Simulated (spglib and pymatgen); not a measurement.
```cif
data_Br18Cs6Sc4
_chemical_formula_sum 'Cs6 Sc4 Br18'
_space_group_name_H-M_alt 'P63/mmc'
_space_group_IT_number 194
_space_group_name_Hall '-P 6c 2c'
_cell_length_a 7.75458
_cell_length_b 7.75458
_cell_length_c 19.43944
_cell_angle_alpha 90.000
_cell_angle_beta 90.000
_cell_angle_gamma 120.000
loop_
_atom_site_label
_atom_site_type_symbol
_atom_site_symmetry_multiplicity
_atom_site_Wyckoff_symbol
_atom_site_fract_x
_atom_site_fract_y
_atom_site_fract_z
_atom_site_occupancy
Cs1 Cs 4 f 0.33333 0.66667 0.07478 1
Cs2 Cs 2 b 0.00000 0.00000 0.25000 1
Sc1 Sc 4 f 0.66667 0.33333 0.15570 1
Br1 Br 12 k 0.33975 0.16988 0.08808 1
Br2 Br 6 h 0.51103 0.02205 0.25000 1
```

Question: Decompose the zone-centre vibrations into irreducible representations and say which are IR or Raman active.

Answer: Point group 6/mmm, 28 atoms in the primitive cell, 84 modes. Γ = 5A1g + 2A2g + 6B1g + B2g + 6E1g + 8E2g + A1u + 6A2u + 2B1u + 5B2u + 8E1u + 6E2u. Acoustic: A2u + E1u. IR active: 5A2u + 7E1u. Raman active: 5A1g + 6E1g + 8E2g. Silent: 2A2g + 6B1g + B2g + A1u + 2B1u + 5B2u + 6E2u. (Labels as in phonopy's character tables, standard setting.)

Question: Which tensor components does the point group allow?

Answer: 
```
Quantity                                                                               Result
------------------------  -------------------------------------------------------------------
Point group                                                                             6/mmm
Centre of inversion                                                                       yes
Chiral (Sohncke) group                                                                     no
Spontaneous polarisation                                                            forbidden
Dielectric tensor                                       2 independent; non-zero ε11, ε22, ε33
Piezoelectric tensor                                                                 all zero
Elastic tensor            5 independent; non-zero C11, C12, C13, C22, C23, C33, C44, C55, C66
```

(Cartesian frame: a along x, b in the xy plane; Voigt indices.)

Coordinates from mp-1213834 of the Materials Project (computed, not measured). Analysis: spglib and pymatgen, 0.01 Å.
